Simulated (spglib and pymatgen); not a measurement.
## In2Te3: a form to analyse

A powder of In$_{2}$Te$_{3}$ is trigonal.

Simulated powder pattern, Cu Kα, λ = 1.54184 Å (kinematic, ideal powder, no thermal factors, no anomalous dispersion; the 18 strongest lines at most, above 1 %, up to 2θ = 90°):

| 2θ (°) | I/Imax (%) |
|---|---|
| 18.12 | 4.6 |
| 28.15 | 100 |
| 34.11 | 3.3 |
| 38.89 | 32 |
| 41.46 | 5.5 |
| 41.54 | 38 |
| 46.38 | 4.1 |
| 46.90 | 4.2 |
| 50.44 | 3.1 |
| 50.93 | 19 |
| 55.71 | 3.8 |
| 58.21 | 9.7 |
| 64.00 | 9.2 |
| 67.74 | 16 |
| 72.42 | 4.4 |
| 74.01 | 9.4 |
| 75.78 | 6.2 |
| 81.91 | 2.9 |

**Question.** Index the lines and give the lattice centring and cell parameters.

**Answer.** Centring R, a = b = 4.348 Å, c = 29.367 Å, α = β = 90.00°, γ = 120.00°. Lines: 18.12° (0006), 28.15° (0 1 -1 5), 34.11° (0 1 -1 8), 38.89° (1 0 -1 10), 41.46° (0 1 -1 11), 41.54° (1 1 -2 0), 46.38° (0 0 0 15), 46.90° (1 0 -1 13), 50.44° (1 1 -2 9), 50.93° (2 0 -2 5), 55.71° (1 0 -1 16), 58.21° (0 2 -2 10), 64.00° (1 1 -2 15), 67.74° (1 2 -3 5), 72.42° (1 1 -2 18), 74.01° (2 1 -3 10), 75.78° (3 0 -3 0), 81.91° (1 1 -2 21). The structure behind the pattern has space group R-3m, hexagonal axes (No. 166); the lines alone need not fix it.

Coordinates from mp-1068510 of the Materials Project (computed, not measured). (spglib and pymatgen; tolerance 0.01 Å.)
